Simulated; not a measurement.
# NaGeH3 (model cell, started as cubic perovskite with Ge in the octahedra): following an unstable mode

Which phase does NaGeH3 (model cell, started as cubic perovskite with Ge in the octahedra) fall into along its unstable mode, and how much energy does it gain?

Method: DFT PBE, scalar-relativistic, plane waves, PAW.

The structure was built from a prototype and need not be the compound's stable phase.

### 1. The structure

The structure is cubic, space group Pm-3m (No. 221). Conventional cell: a = 3.923 Å, b = 3.923 Å, c = 3.923 Å, α = 90.00°, β = 90.00°, γ = 90.00°. Na has 12 H at 2.77 Å nearest. Ge has 6 H at 1.96 Å nearest. Nearest to H lie 2 Ge at 1.96 Å. Farther neighbours are not listed.

As a file:

```cif
data_structure
_symmetry_space_group_name_H-M 'Pm-3m'
_symmetry_Int_Tables_number 221
_cell_length_a 3.9232
_cell_length_b 3.9232
_cell_length_c 3.9232
_cell_angle_alpha 90.000
_cell_angle_beta 90.000
_cell_angle_gamma 90.000
_cell_volume 60.39
loop_
_atom_site_label
_atom_site_type_symbol
_atom_site_symmetry_multiplicity
_atom_site_Wyckoff_symbol
_atom_site_fract_x
_atom_site_fract_y
_atom_site_fract_z
_atom_site_occupancy
Na1 Na 1 a 0.00000 0.00000 0.00000 1
Ge1 Ge 1 b 0.50000 0.50000 0.50000 1
H1 H 3 c 0.50000 0.50000 0.00000 1
```

### 2. Response at finite wavevector

The cell comes from relaxations at this level that are not shown. Stability and thermal properties need the whole zone. Linear response on a 4×4×4 q mesh gives force constants as far as a supercell of that size would.

File input.yaml:

```yaml
crystal:
  lattice:
    - [3.9232438297, 0.0, 0.0]
    - [0.0, 3.9232438297, 0.0]
    - [0.0, 0.0, 3.9232438297]
  atoms:
    - { symbol: Na, position: [0.0, 0.0, 0.0] }
    - { symbol: Ge, position: [0.5, 0.5, 0.5] }
    - { symbol: H, position: [0.5, 0.5, 0.0] }
    - { symbol: H, position: [0.5, 0.0, 0.5] }
    - { symbol: H, position: [0.0, 0.5, 0.5] }
kpoints:
  mp_grid: { grid: [12, 12, 12] }
hamiltonian:
  xc: pbe
scf:
  occupations: { method: methfessel_paxton, width: 0.2 }
output:
  eigenvalues: true
phonons:
  method: dfpt
  qmesh: [4, 4, 4]
  temperatures: { t_max: 1000, t_step: 50 }
  qpath:
    path:
      - [[0.0, 0.0, 0.0], [0.0, 0.5, 0.0], [0.5, 0.5, 0.0], [0.0, 0.0, 0.0], [0.5, 0.5, 0.5], [0.0, 0.5, 0.0]]
      - [[0.5, 0.5, 0.5], [0.5, 0.5, 0.0]]
    npoints: 10
```

Command:

```console
> dft run input.yaml --threads 8 --pin off --max-ram 14336MiB --backend cpu --events-out ev --progress --plain --runs-dir out
```

Numbers of over 12 decimals in the logs are rounded to 6 here.

What it wrote:

```text
Engine: dft, aarch64-unknown-linux-gnu
Pseudopotentials: kind: paw
Pseudopotential: Na, paw, valence charge 9, recommended cutoff 420 eV (normal), Na.paw
Pseudopotential: Ge, paw, valence charge 14, recommended cutoff 420 eV (normal), Ge.paw
Pseudopotential: H, paw, valence charge 1, recommended cutoff 420 eV (normal), H.paw
Functional definition: PBE
  parameter kappa = 0.804
  parameter beta = 0.066725
  exchange = pbe_x(kappa = kappa, mu = beta*pi^2/3)
  correlation = pbe_c(beta = beta)
Crystal: 5 atoms, lattice volume = 60.386 Å³
Basis set: ecut = 420 eV, 1189 PW (Γ), exchange–correlation on 54×54×54 points (8 copies of the dense FFT grid, shifted against one another)
Bands: 18, of which v1, the nominal top of the filled ones, is band 13 counted from 1 (12 counted from 0)
Symmetry: 48 space group operations
k-points: 84 of 1728
Non-local potential: Na, projectors of the file, l = 0: 3, l = 1: 2, l = 2: 1
Non-local potential: Ge, projectors of the file, l = 0: 2, l = 1: 2, l = 2: 3, l = 3: 1
Non-local potential: H, projectors of the file, l = 0: 2, l = 1: 1
PAW form: soft (Blöchl's): semilocal exchange-correlation on the pseudo side does not see the compensation charge
PAW one-centre angular grid: Na, 110 points (default); XC on 64 Gauss nodes
PAW one-centre angular grid: Ge, 590 points (default); XC on 64 Gauss nodes
PAW one-centre angular grid: H, 110 points (default); XC on 64 Gauss nodes
Initial density: superposition of atomic densities (neutral atoms: chi_scale 0, normalization atom), corrected by the library's trained network
Initial wavefunctions: pseudopotential atomic-orbital guess
Functional: x = pbe(κ = 0.804, μ = 0.219515), c = pbe(β = 0.066725)
SCF iter   1: F=—  HF=-5828.176451 eV  |F-HF|=—  |Δ(HF+E_count)|=         —  Δρ=3.55e-3  dr2=1.11e-2  ethr=1.77e-3  ⟨swp⟩=5.1  Hψ=6601  notcnv=0
preconditioner: auto → Kerker (q_TF=auto, 2.371 Å⁻¹)  [metal: Δε(μ)=0.037 eV  Ē_g=9.616 eV  σ=0.200 eV  W_gap=0.15  n_scr=18 (ndim 8)  ℏωp=13.5 eV  f_vac=0.007  D(μ)=0.58/eV (n_scr^D=0)]
SCF iter   2: F=—  HF=-5828.173755 eV  |F-HF|=—  |Δ(HF+E_count)|=   2.70e-3  S|Δr|=    0.00e0  Δρ=2.42e-3  dr2=5.10e-3  ethr=4.28e-5  ⟨swp⟩=1.3  Hψ=2403  notcnv=0
SCF iter   3: F=—  HF=-5828.172581 eV  |F-HF|=—  |Δ(HF+E_count)|=   1.17e-3  S|Δr|=    0.00e0  Δρ=8.64e-4  dr2=1.06e-3  ethr=1.96e-5  ⟨swp⟩=2.0  Hψ=2072  notcnv=0
SCF iter   4: F=—  HF=-5828.172002 eV  |F-HF|=—  |Δ(HF+E_count)|=   5.79e-4  S|Δr|=    0.00e0  Δρ=4.46e-4  dr2=1.69e-4  ethr=4.06e-6  ⟨swp⟩=2.0  Hψ=2221  notcnv=0
SCF iter   5: F=—  HF=-5828.171967 eV  |F-HF|=—  |Δ(HF+E_count)|=   3.56e-5  S|Δr|=    0.00e0  Δρ=1.31e-4  dr2=1.11e-5  ethr=6.51e-7  ⟨swp⟩=2.1  Hψ=1857  notcnv=0
SCF iter   6: F=—  HF=-5828.171968 eV  |F-HF|=—  |Δ(HF+E_count)|=   1.63e-6  S|Δr|=    0.00e0  Δρ=4.59e-5  dr2=8.18e-7  ethr=4.27e-8  ⟨swp⟩=2.0  Hψ=2475  notcnv=0
SCF iter   7: F=—  HF=-5828.171969 eV  |F-HF|=—  |Δ(HF+E_count)|=   4.54e-7  S|Δr|=    0.00e0  Δρ=1.73e-5  dr2=1.16e-7  ethr=3.15e-9  ⟨swp⟩=2.0  Hψ=2562  notcnv=0
SCF iter   8: F=—  HF=-5828.171969 eV  |F-HF|=—  |Δ(HF+E_count)|=   5.05e-8  S|Δr|=    0.00e0  Δρ=3.50e-6  dr2=5.45e-9  ethr=4.47e-10  ⟨swp⟩=2.3  Hψ=2343  notcnv=0
SCF iter   9: F=—  HF=-5828.171969 eV  |F-HF|=—  |Δ(HF+E_count)|=   9.53e-9  S|Δr|=    0.00e0  Δρ=8.19e-7  dr2=4.34e-10  ethr=2.10e-11  ⟨swp⟩=2.0  Hψ=1807  notcnv=0
SCF iter  10: F=—  HF=-5828.171969 eV  |F-HF|=—  |Δ(HF+E_count)|=  8.47e-10  S|Δr|=    0.00e0  Δρ=1.84e-7  dr2=2.11e-11  ethr=1.67e-12  ⟨swp⟩=2.3  Hψ=2227  notcnv=0
SCF iter  11: F=-5828.171969 eV  HF=-5828.171969 eV  |F-HF|=1.82e-12  |Δ(HF+E_count)|=  7.19e-11  S|Δr|=    0.00e0  Δρ=4.82e-8  dr2=1.11e-12  ethr=1.00e-12  ⟨swp⟩=7.3  Hψ=6209  notcnv=0
the search or the solves at the SCF's close seem to have found levels that the self-consistency loop had missed (the run counts 1). By its estimate they hold under 1e-12 electrons; where the run keeps them, the occupations were computed again with them
SCF 1 converged in 11 iterations: F = -5828.171969 eV  dr2 = 1.11e-12
  greatest PAW one-centre occupation: 0.999 electrons in one spin orbital (limit 2), on the Na atom at site 0 (counted from 0), in its partial waves of l = 0
Initial density: read from a saved state, or passed on in memory by an earlier SCF of this step, an earlier step, the calling program or the single point that the run made first
iter 1 solved again at ethr=3.42e-8 eV; its pass at ethr=3.10e-3 eV (dr2=8.89e-6 eV) is discarded
SCF iter   1: F=—  HF=-5828.171967 eV  |F-HF|=—  |Δ(HF+E_count)|=         —  Δρ=1.87e-7  dr2=9.34e-12  ethr=3.42e-8  ⟨swp⟩=3.1  Hψ=10836  notcnv=0
eigensolver tolerance schedule: the retry pair's looser diagonalisation over-reported the residual by 951922.39 of it (diagonalisation noise at an unbounded share of the residual, at the tolerance the schedule requests for it); recorded, not acted on — ethr = c·dr2/N_el stays at c = 1.0e-1
preconditioner: auto → Kerker (q_TF=auto, 2.371 Å⁻¹)  [metal: Δε(μ)=0.037 eV  Ē_g=9.577 eV  σ=0.200 eV  W_gap=0.16  n_scr=18 (ndim 8)  ℏωp=13.5 eV  f_vac=0.007  D(μ)=0.56/eV (n_scr^D=0)]
SCF iter   2: F=—  HF=-5828.171969 eV  |F-HF|=—  |Δ(HF+E_count)|=   1.18e-6  S|Δr|=    0.00e0  Δρ=8.61e-8  dr2=1.55e-12  ethr=1.00e-12  ⟨swp⟩=5.9  Hψ=6159  notcnv=0
SCF iter   3: F=-5828.171969 eV  HF=-5828.171969 eV  |F-HF|=9.09e-13  |Δ(HF+E_count)|=  2.73e-12  S|Δr|=    0.00e0  Δρ=5.58e-8  dr2=6.96e-13  ethr=1.00e-12  ⟨swp⟩=1.0  Hψ=3372  notcnv=0
SCF 2 converged in 3 iterations: F = -5828.171969 eV  dr2 = 6.96e-13
phonons: the bands overlap, so this run is a metal and interpolates without the dipole-dipole term. If the crystal is really an insulator or semiconductor, its LO-TO splitting is missing
NSCF: frozen V_eff on 84 k-points
WARN: eigensolver did not converge in 5 slots of this pass, the one above among them; of largest residual over every band (k=1): 1 band(s) unlocked (lowest unlocked band 17, counted from 0; max residual 3.35e-3 eV among the unlocked bands, 3.35e-3 eV over every band); of lowest unlocked band (k=0): band 17
NSCF: frozen V_eff on 343 k-points
DFPT response loops at q = (0, 0, 0) (fractional): preconditioner auto → Kerker (q_TF=auto, 2.371 Å⁻¹) (partly filled bands, converged f_vac=0.007); β = 1.00, the filter's whole step (`scf.mixing.beta` (0.50) is not read by the response loops under this deck's `scf.mixing.preconditioner`; to damp them name `kerker` or `kerker_dos`, under which they read `scf.mixing.beta`, and type it under 1.00, their step now; both keys bind the ground state too); Broyden in place of MSR1
NSCF: frozen V_eff on 1176 k-points
DFPT response loops at q = (0, 0, 0.25) (fractional): mixed as the last ones told, above
NSCF: frozen V_eff on 686 k-points
DFPT response loops at q = (0, 0, -0.5) (fractional): mixed as the last ones told, above
NSCF: frozen V_eff on 2016 k-points
DFPT response loops at q = (0, 0.25, 0.25) (fractional): mixed as the last ones told, above
NSCF: frozen V_eff on 1176 k-points
DFPT response loops at q = (0, 0.25, -0.5) (fractional): mixed as the last ones told, above
NSCF: frozen V_eff on 686 k-points
DFPT response loops at q = (0, -0.5, -0.5) (fractional): mixed as the last ones told, above
NSCF: frozen V_eff on 3456 k-points
DFPT response loops at q = (0.25, 0.25, 0.25) (fractional): mixed as the last ones told, above
NSCF: frozen V_eff on 2016 k-points
DFPT response loops at q = (0.25, 0.25, -0.5) (fractional): mixed as the last ones told, above
NSCF: frozen V_eff on 1176 k-points
DFPT response loops at q = (0.25, -0.5, -0.5) (fractional): mixed as the last ones told, above
NSCF: frozen V_eff on 686 k-points
DFPT response loops at q = (-0.5, -0.5, -0.5) (fractional): mixed as the last ones told, above
SCF converged after 11 iterations
Stability not checked: this state was not tested for a lower state beside it, because cold or Methfessel-Paxton smearing, or corrected tetrahedra, fill the levels in a way that the test cannot read (fill_not_monotonic; see scf.lower_state_search)
Free energy (F): -5828.171969 eV
Harris-Foulkes:  -5828.171969 eV  (|F-HF|=1.82e-12)
Internal energy: -5828.172023 eV  (E = F + TS)
E sigma→0 (E₀):  -5828.171982 eV
Entropy (-TS):   0.000054 eV (0.011 meV/atom)
Fermi energy:    5.474752 eV
--- Per-component energies (eV) ---
  E_band       = -411.468606
  E_kinetic    = 270.446651
  E_local      = -3887.227419  (includes V_loc(G=0)·N_el)
  E_nonlocal   = 534.530220
  E_hartree    = 1584.033100
  E_xc         = -141.311262
  E_vxc        = -149.161817  (∫ρ·V_xc dr)
  E_paw        = -2280.905137  (= ΣΔE_a)
  E_vpaw       = -348.119198  (= ΣTr[D̂ρ^β])
  E_aug_tail   = -0.003261  (compensation charges beyond the density's cutoff)
  E_ewald      = -1907.734915
  E_smearing   = 0.000054  (= −TS)
  E_closure    = 0.000000  (closes the sum)
  Σ components = -5828.171969   (vs F -5828.171969, Δ=0.00e0)
--- Band table (eV; the first three rows and the last of 84) ---
  k-point 0: bands = [... 9 lower, -6.0334, 2.7083, 2.7083, 5.3170, 5.3170, 5.3170, 6.8468, 13.3347, ... 1 higher]
  k-point 1: bands = [... 9 lower, -5.9829, 2.2549, 2.7275, 5.3538, 5.3538, 5.3878, 7.4127, 12.9031, ... 1 higher]
  k-point 2: bands = [... 9 lower, -5.8353, 1.3218, 2.7815, 5.4589, 5.4589, 5.5692, 8.7081, 11.9717, ... 1 higher]
  k-point 83: bands = [... 9 lower, -2.2035, -0.4130, -0.4130, -0.4130, 7.3368, 7.3368, 7.3368, 10.4824, ... 1 higher]
--- Phonons (Γ-DFPT): 4 representative perturbations + reference (Σ response iterations 15) ---
  ASR residual: 2.107e-5 → 0.000e0 eV/Å²; symmetrization residual: 4.315e-7 eV/Å²
  ASR residual per site (eV/Å²): 2.11e-5 1.42e-7 1.39e-5 1.39e-5 1.39e-5
  Γ frequencies (cm⁻¹): -1210.20 -1210.20 -1210.20 0.00 0.00 0.00 68.39 68.39 68.39 624.71 624.71 624.71 642.64 642.64 642.64
--- Phonons (arbitrary-q DFPT): 10 irreducible q on the 4×4×4 mesh ---
  q = [0.0000, 0.0000, 0.0000] (star 1, of the zone-centre solve; hermiticity 1.61e-7, symmetrization 4.09e-12): -1210.20 -1210.20 -1210.20 -0.00 0.00 0.00 68.39 68.39 68.39 624.71 624.71 624.71 642.64 642.64 642.64
  q = [0.0000, 0.0000, 0.2500] (star 6, 9 solved perturbations in 4536 linear systems a pass and spin channel, the states on 588 of 1728 k-point pairs; hermiticity 3.75e-7, symmetrization 1.94e-12): -1265.86 -1265.86 26.17 26.17 64.90 64.90 78.53 104.15 558.57 558.57 610.38 624.10 631.54 631.54 772.32
  q = [0.0000, 0.0000, -0.5000] (star 3, 9 solved perturbations in 2646 linear systems a pass and spin channel, the states on 343 of 1728 k-point pairs; hermiticity 1.59e-7, symmetrization 2.22e-12): -1337.68 -1337.68 58.89 58.89 77.93 77.93 124.63 126.37 365.50 365.50 573.81 595.35 627.78 627.78 982.51
  q = [0.0000, 0.2500, 0.2500] (star 12, 9 solved perturbations in 7686 linear systems a pass and spin channel, the states on 1008 of 1728 k-point pairs; hermiticity 4.53e-7, symmetrization 1.48e-13): -1304.12 35.10 43.18 62.39 84.75 95.93 108.66 434.08 554.64 556.84 614.48 632.71 664.45 733.01 878.33
  q = [0.0000, 0.2500, -0.5000] (star 12, 15 solved perturbations on 588 of 1728 k-point pairs; hermiticity 1.92e-7, symmetrization 5.59e-14): -1352.07 59.22 65.54 81.05 83.79 90.44 139.91 230.92 314.16 549.82 592.15 616.56 727.22 741.34 1008.00
  q = [0.0000, -0.5000, -0.5000] (star 3, 9 solved perturbations in 2646 linear systems a pass and spin channel, the states on 343 of 1728 k-point pairs; hermiticity 1.53e-7, symmetrization 8.08e-14): -1413.25 -223.73 60.18 70.38 70.38 108.00 161.22 161.22 254.49 254.49 568.03 568.03 812.26 818.24 1054.99
  q = [0.2500, 0.2500, 0.2500] (star 8, 4 solved perturbations in 4536 linear systems a pass and spin channel, the states on 1728 of 1728 k-point pairs; hermiticity 4.49e-7, symmetrization 2.14e-12): 56.52 56.52 71.93 88.40 88.40 121.89 420.31 425.54 425.54 516.80 684.95 684.95 730.78 891.23 891.23
  q = [0.2500, 0.2500, -0.5000] (star 12, 9 solved perturbations in 7686 linear systems a pass and spin channel, the states on 1008 of 1728 k-point pairs; hermiticity 2.28e-7, symmetrization 8.78e-13): -62.03 69.73 73.23 78.72 111.74 140.80 166.52 215.04 411.63 527.94 693.10 715.59 739.58 898.42 1032.88
  q = [0.2500, -0.5000, -0.5000] (star 6, 9 solved perturbations in 4536 linear systems a pass and spin channel, the states on 588 of 1728 k-point pairs; hermiticity 8.18e-8, symmetrization 1.27e-13): -239.50 -66.58 -66.58 75.96 85.57 85.57 143.69 186.37 186.37 527.93 713.13 713.13 803.71 972.81 1076.58
  q = [-0.5000, -0.5000, -0.5000] (star 1, 4 solved perturbations in 931 linear systems a pass and spin channel, the states on 343 of 1728 k-point pairs; hermiticity 6.90e-8, symmetrization 3.06e-12): -254.24 -254.24 -254.24 88.77 88.77 88.77 174.81 174.81 174.81 533.37 795.11 795.11 795.11 1074.63 1074.63
  sum rule: each row above includes the acoustic sum rule's correction from the zone centre's row sums; it moved no ω² by more than (1.93 cm⁻¹)²
  mesh force constants: q→R imaginary residual 1.34e-18; ASR residual 2.107e-5 → 0.000e0 eV/Å²; symmetrization residual 4.441e-15 eV/Å²
  interpolated dispersion: 62 rows × 15 modes
  density of states and harmonic sums: on the 16×16×16 q-mesh, interpolated from the force constants of a 4×4×4 supercell (no non-analytic term)
  largest difference from the sums on the solved wave vectors: F 1.43e-2 eV, S 5.17e-5 and C_V 3.59e-5 eV/K
  zero-point energy: 0.324742 eV/cell   skipped modes (ω ≤ 0): 319, of them read as no rigid motion or as one in doubt: 316 (1.790e0 modes/cell left out, lowest -1413.25 cm⁻¹)   left out of the sums: 1.19e-1 of the cell's modes: C_V's classical limit lies that fraction below 3 k_B per atom; for a crystal, a wire or a layer, F and S can be off by more, and a phonons.interpolated_qmesh denser along its periods is the remedy for the sampling
```

The job ended after 8.6 min (8 threads of Arm Neoverse V2, shared host; peak memory 3.9 GiB; 66 min of CPU time).

Reading the cycles: dr2 is the Hartree energy of the density residual (eV), the measure of convergence; HF is the Harris–Foulkes estimate of the energy, which meets the free energy F at convergence.

This step gave:

| Property | Result |
| --- | --- |
| volume per atom | 12.08 Å³ |
| gap on the k-mesh | 0 eV |
| sum-rule residual before enforcement | 2.11e-5 eV/Å² |
| lowest frequency on the path | -1413 cm⁻¹ |
| point group | m-3m |
| highest frequency on the path or at a solved wavevector | 1145 cm⁻¹ |
| highest optical mode at the zone centre (no LO-TO term) | 642.6 cm⁻¹ |
| lowest optical zone-centre mode | -1210 cm⁻¹ |
| lowest mode on the q mesh (acoustic modes at Γ apart) | -1413 cm⁻¹ |

Frequencies (cm⁻¹) solved at each irreducible wavevector; negative means imaginary. Frequencies by wavevector, by row:

```
q in reciprocal lattice units  star  mode 1  mode 2  mode 3  mode 4  mode 13  mode 14  mode 15
                        0 0 0     1   -1210   -1210   -1210       0    642.6    642.6    642.6
                     0 0 0.25     6   -1266   -1266    26.2    26.2    631.5    631.5    772.3
                     0 0 -0.5     3   -1338   -1338    58.9    58.9    627.8    627.8    982.5
                  0 0.25 0.25    12   -1304    35.1    43.2    62.4    664.5      733    878.3
                  0 0.25 -0.5    12   -1352    59.2    65.5      81    727.2    741.3     1008
                  0 -0.5 -0.5     3   -1413  -223.7    60.2    70.4    812.3    818.2     1055
               0.25 0.25 0.25     8    56.5    56.5    71.9    88.4    730.8    891.2    891.2
               0.25 0.25 -0.5    12     -62    69.7    73.2    78.7    739.6    898.4     1033
               0.25 -0.5 -0.5     6  -239.5   -66.6   -66.6      76    803.7    972.8     1077
               -0.5 -0.5 -0.5     1  -254.2  -254.2  -254.2    88.8    795.1     1075     1075
```

Interpolated from a 4×4×4 q mesh. The phonon branches at the labelled points (cm⁻¹):

```
    point  branch 1  branch 2  branch 3  branch 4  branch 12  branch 13  branch 14  branch 15
        Γ     -1210     -1210     -1210         0        625        643        643        643
  halfway     -1266     -1266        26        26        624        632        632        772
        X     -1338     -1338        59        59        595        628        628        982
  halfway     -1352        59        66        81        617        727        741       1008
        M     -1413      -224        60        70        568        812        818       1055
  halfway     -1304        35        43        62        633        664        733        878
        Γ     -1210     -1210     -1210         0        625        643        643        643
  halfway        56        56        72        88        685        731        891        891
        R      -254      -254      -254        89        795        795       1075       1075
  halfway       -62        70        73        79        716        740        898       1033
        X     -1338     -1338        59        59        595        628        628        982
jump to R      -254      -254      -254        89        795        795       1075       1075
  halfway      -240       -67       -67        76        713        804        973       1077
        M     -1413      -224        60        70        568        812        818       1055
```

Symmetry leaves 10 wavevectors to solve. The lowest mode among them, the acoustic zeros apart, lies at q = (0, -0.5, -0.5) and is imaginary, 1413.2i cm⁻¹, so the energy falls along it.

(Part 1 of 3 ends here.)

[Logs are printed without paths, hosts, clocks, repeated set-up lines and the standing remarks that a program may print on its own settings, such as how far it seeks lower states.]

[Hosts, paths, dates, database ids (printed as entryN), source tags and the programs' standing remarks are cut or masked in the printed files.]
